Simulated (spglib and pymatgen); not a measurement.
Na$_{2}$SbF$_{5}$: a form to analyse

```cif
data_F20Na8Sb4
_chemical_formula_sum 'Na8 Sb4 F20'
_space_group_name_H-M_alt 'P212121'
_space_group_IT_number 19
_space_group_name_Hall 'P 2ac 2ab'
_cell_length_a 5.40116
_cell_length_b 7.99905
_cell_length_c 11.08375
_cell_angle_alpha 90.000
_cell_angle_beta 90.000
_cell_angle_gamma 90.000
loop_
_atom_site_label
_atom_site_type_symbol
_atom_site_symmetry_multiplicity
_atom_site_Wyckoff_symbol
_atom_site_fract_x
_atom_site_fract_y
_atom_site_fract_z
_atom_site_occupancy
Na1 Na 4 a 0.57330 0.35320 0.06310 1
Na2 Na 4 a 0.00750 0.60200 0.24070 1
Sb1 Sb 4 a 0.49330 0.41880 0.38310 1
F1 F 4 a 0.77620 0.09980 0.07320 1
F2 F 4 a 0.39320 0.49580 0.21210 1
F3 F 4 a 0.13930 0.05140 0.44370 1
F4 F 4 a 0.32740 0.14640 0.69910 1
F5 F 4 a 0.32020 0.13520 0.12600 1
```

Treat the ions as point charges Na +1, Sb +3, F -1: what are the Madelung potentials and the lattice sum per formula unit?

Ewald energy -79.93 eV per Na2SbF5 (-7712 kJ/mol). Potentials: Na (4a at 0.573, 0.353, 0.063) -13.26 V, Na (4a at 0.007, 0.602, 0.241) -12.34 V, Sb (4a) -26.36 V, F (4a at 0.776, 0.100, 0.073) 10.61 V, F (4a at 0.393, 0.496, 0.212) 11.09 V, F (4a at 0.139, 0.051, 0.444) 11.84 V, F (4a at 0.327, 0.146, 0.699) 11.33 V, F (4a at 0.320, 0.135, 0.126) 10.32 V (zero of potential: the cell average). This is the point-charge term alone, without repulsion, polarisation or covalency.

The structure is the DFT-relaxed one (GGA, GGA+U or r2SCAN) of Materials Project entry mp-27936. By spglib and pymatgen, symprec 0.01 Å.
